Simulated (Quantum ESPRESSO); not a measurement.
# Quantum ESPRESSO run on WSi₂ (I4/mmm, 3 atoms in the cell): self-consistent single point

Computed with PBE, GBRV 1.5 ultrasoft (PBE) pseudopotentials (plane waves; Quantum ESPRESSO).

This input was run:

```fortran
&CONTROL
    calculation = 'scf'
    outdir = './work'
    pseudo_dir = './'
    verbosity = 'high'
    tprnfor = .true.
    tstress = .true.
/
&SYSTEM
    ibrav = 0
    nat = 3
    ntyp = 2
    ecutwfc = 40
    ecutrho = 320
    occupations = 'smearing'
    smearing = 'gaussian'
    degauss = 0.0073499
/
&ELECTRONS
    conv_thr = 1.0d-9
    mixing_beta = 0.3
/
ATOMIC_SPECIES
Si    28.0850  si_pbe_v1.uspp.F.UPF
W    183.8400  w_pbe_v1.2.uspp.F.UPF
ATOMIC_POSITIONS {bohr}
Si    0.000000000    0.000000000    9.810190316
Si    0.000000000    0.000000000    4.941975573
W     0.000000000    0.000000000    0.000000000
K_POINTS {automatic}
7 7 7  0 0 0
CELL_PARAMETERS {angstrom}
  -1.600185000     1.600185000     3.903255000
   1.600185000    -1.600185000     3.903255000
   1.600185000     1.600185000    -3.903255000
```

Output (repeated stretches shortened):

```
     Message from routine setup:
     using ibrav=0 with symmetry is DISCOURAGED, use correct ibrav instead
     G-vector sticks info
     --------------------
     sticks:   dense  smooth     PW     G-vecs:    dense   smooth      PW
     Sum        1615     805    257                26139     9221    1693

     bravais-lattice index     =            0
     lattice parameter (alat)  =       8.5261  a.u.
     unit-cell volume          =     269.7888 (a.u.)^3
     number of atoms/cell      =            3
     number of atomic types    =            2
     number of electrons       =        22.00
     number of Kohn-Sham states=           15
     kinetic-energy cutoff     =      40.0000  Ry
     charge density cutoff     =     320.0000  Ry
     scf convergence threshold =      1.0E-09
     mixing beta               =       0.3000
     number of iterations used =            8  plain     mixing
     Exchange-correlation= SLA  PW   PBE  PBE
                           (   1   4   3   4   0   0   0)

     crystal axes: (cart. coord. in units of alat)
               a(1) = (  -0.354665   0.354665   0.865116 )
               a(2) = (   0.354665  -0.354665   0.865116 )
               a(3) = (   0.354665   0.354665  -0.865116 )

     reciprocal axes: (cart. coord. in units 2 pi/alat)
               b(1) = (  0.000000  1.409783  0.577957 )
               b(2) = (  1.409783  0.000000  0.577957 )
               b(3) = (  1.409783  1.409783  0.000000 )

     ./si_pbe_v1.uspp.F.UPF
     Pseudo is Ultrasoft + core correction, Zval =  4.0
     Using radial grid of  899 points,  6 beta functions with:
     Q(r) pseudized with  8 coefficients,  rinner =    0.900   0.900   0.900
                                                       0.900   0.900

     ./w_pbe_v1.2.uspp.F.UPF
     Pseudo is Ultrasoft + core correction, Zval = 14.0
     Using radial grid of  923 points,  8 beta functions with:
     Q(r) pseudized with  6 coefficients,  rinner =    1.350   1.350   1.350
                                                       1.350   1.350   1.350
                                                       1.350

     atomic species   valence    mass     pseudopotential
     Si                4.00    28.08500     Si( 1.00)
     W                14.00   183.84000     W ( 1.00)

     16 Sym. Ops., with inversion, found

   Cartesian axes

     site n.     atom                  positions (alat units)
         1        Si     tau(   1) = (   0.0000000   0.0000000   1.1506046  )
         2        Si     tau(   2) = (   0.0000000   0.0000000   0.5796279  )
         3        W      tau(   3) = (   0.0000000   0.0000000   0.0000000  )

   Crystallographic axes

     site n.     atom                  positions (cryst. coord.)
         1        Si     tau(   1) = (  0.6650000  0.6650000  0.0000000  )
         2        Si     tau(   2) = (  0.3350000  0.3350000  0.0000000  )
         3        W      tau(   3) = (  0.0000000  0.0000000  0.0000000  )

     number of k points=    40  Gaussian smearing, width (Ry)=  0.0073
                       cart. coord. in units 2pi/alat
        k(    1) = (   0.0000000   0.0000000   0.0000000), wk =   0.0058309
        k(    2) = (   0.2013976   0.2013976   0.0000000), wk =   0.0233236
        k(    3) = (   0.4027951   0.4027951   0.0000000), wk =   0.0233236
   [... 37 lines left out ...]

     Dense  grid:    26139 G-vectors     FFT dimensions: (  50,  50,  50)

     Smooth grid:     9221 G-vectors     FFT dimensions: (  36,  36,  36)

     Initial potential from superposition of free atoms

     starting charge      21.8983, renormalised to      22.0000

     negative rho (up, down):  6.200E-02 0.000E+00

     Self-consistent Calculation

     iteration #  1     ecut=    40.00 Ry     beta= 0.30
     Davidson diagonalization with overlap

---- Real-time Memory Report at c_bands before calling an iterative solver
           214 MiB given to the printing process from OS
            41 MiB allocation reported by mallinfo(arena+hblkhd)
------------------
     ethr =  1.00E-02,  avg # of iterations =  3.1

     Threshold (ethr) on eigenvalues was too large:
     Diagonalizing with lowered threshold

     Davidson diagonalization with overlap

---- Real-time Memory Report at c_bands before calling an iterative solver
           226 MiB given to the printing process from OS
            53 MiB allocation reported by mallinfo(arena+hblkhd)
------------------
     ethr =  1.87E-04,  avg # of iterations =  3.3

     negative rho (up, down):  6.300E-02 0.000E+00

     total energy              =    -178.40587452 Ry
     estimated scf accuracy    <       0.04554071 Ry

     iteration #  2     ecut=    40.00 Ry     beta= 0.30
     Davidson diagonalization with overlap

---- Real-time Memory Report at c_bands before calling an iterative solver
           232 MiB given to the printing process from OS
            59 MiB allocation reported by mallinfo(arena+hblkhd)
------------------
     ethr =  2.07E-04,  avg # of iterations =  1.0

     negative rho (up, down):  6.486E-02 0.000E+00

     total energy              =    -178.40267349 Ry
     estimated scf accuracy    <       0.01598341 Ry

     iteration #  3     ecut=    40.00 Ry     beta= 0.30
     Davidson diagonalization with overlap

---- Real-time Memory Report at c_bands before calling an iterative solver
           233 MiB given to the printing process from OS
            60 MiB allocation reported by mallinfo(arena+hblkhd)
------------------
     ethr =  7.27E-05,  avg # of iterations =  1.6

     negative rho (up, down):  6.596E-02 0.000E+00

     total energy              =    -178.40334588 Ry
     estimated scf accuracy    <       0.00181843 Ry

   [... 4 blocks of this kind left out ...]

     iteration #  8     ecut=    40.00 Ry     beta= 0.30
     Davidson diagonalization with overlap

---- Real-time Memory Report at c_bands before calling an iterative solver
           234 MiB given to the printing process from OS
            61 MiB allocation reported by mallinfo(arena+hblkhd)
------------------
     ethr =  4.77E-10,  avg # of iterations =  2.7

     negative rho (up, down):  6.614E-02 0.000E+00

     total energy              =    -178.40351223 Ry
     estimated scf accuracy    <       0.00000012 Ry

     iteration #  9     ecut=    40.00 Ry     beta= 0.30
     Davidson diagonalization with overlap

---- Real-time Memory Report at c_bands before calling an iterative solver
           235 MiB given to the printing process from OS
            61 MiB allocation reported by mallinfo(arena+hblkhd)
------------------
     ethr =  4.77E-10,  avg # of iterations =  2.2

     negative rho (up, down):  6.614E-02 0.000E+00

     End of self-consistent calculation

          k = 0.0000 0.0000 0.0000 (  1147 PWs)   bands (ev):

   -56.8860 -21.1550 -21.1210 -21.1210   2.7834  10.0188  13.2200  13.5804
    14.0983  14.0983  17.5917  19.7930  19.8758  20.0566  20.0566

     occupation numbers
     1.0000   1.0000   1.0000   1.0000   1.0000   1.0000   1.0000   1.0000
     1.0000   1.0000   0.0000   0.0000   0.0000   0.0000   0.0000

          k = 0.2014 0.2014 0.0000 (  1155 PWs)   bands (ev):

   -56.8830 -21.1631 -21.1582 -21.1471   3.4409  10.5803  12.0559  12.7683
    13.7424  15.1836  15.2443  19.4317  20.4851  20.5629  21.1214

     occupation numbers
     1.0000   1.0000   1.0000   1.0000   1.0000   1.0000   1.0000   1.0000
     1.0000   1.0000   1.0000   0.0000   0.0000   0.0000   0.0000

   [... 38 blocks of this kind left out ...]

     the Fermi energy is    16.9071 ev

!    total energy              =    -178.40351225 Ry
     estimated scf accuracy    <          8.4E-10 Ry
     smearing contrib. (-TS)   =      -0.00011000 Ry
     internal energy E=F+TS    =    -178.40340225 Ry

     The total energy is F=E-TS. E is the sum of the following terms:
     one-electron contribution =     -29.37379485 Ry
     hartree contribution      =      26.97900663 Ry
     xc contribution           =     -50.27589276 Ry
     ewald contribution        =    -125.73272127 Ry

     convergence has been achieved in   9 iterations

     negative rho (up, down):  6.614E-02 0.000E+00

     Forces acting on atoms (cartesian axes, Ry/au):

     atom    1 type  1   force =     0.00000000    0.00000000    0.00480018
     atom    2 type  1   force =     0.00000000    0.00000000   -0.00480018
     atom    3 type  2   force =     0.00000000    0.00000000    0.00000000

     Total force =     0.006788     Total SCF correction =     0.000026

     negative rho (up, down):  6.614E-02 0.000E+00
          total   stress  (Ry/bohr**3)                   (kbar)     P=       46.16
   0.00031449   0.00000000   0.00000000           46.26        0.00        0.00
   0.00000000   0.00031449   0.00000000            0.00       46.26        0.00
   0.00000000   0.00000000   0.00031238            0.00        0.00       45.95

   JOB DONE.
```

The run converged in 9 iterations.

The starting cell has typed, rounded lattice constants, without a prior relaxation at this level. Its lattice was rescaled by up to half a per cent. Spin polarisation is off. With a pressure of about 5 GPa the cell is away from its equilibrium volume at this level.

Cost on one core of a shared machine: roughly 40 s.
